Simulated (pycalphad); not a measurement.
CALPHAD calculation (pycalphad, COST 507 light-alloy database (1999)), 1 atm. The database dates from 1999; later assessments differ in places, in temperatures and in the compounds included. Phase fractions are per mole of atoms. Kinetics are ignored, which matters at the lower temperatures.

Problem. Give the equilibrium state of W-31.2Al (at.%) at 277 °C.

Solution. bcc, fraction 0.632, with 2.8 Al at.%; AL4W, fraction 0.368, with 80.0 Al at.%.

Problem. Give the equilibrium state of W-31.2Al (at.%) at 2427 °C.

Solution. bcc, fraction 0.564, with 5.4 Al at.%; liquid, fraction 0.436, with 64.5 Al at.%.

Database names, with the compositions (at.%) that they take in these runs: AL4W: Al 80 W 20.
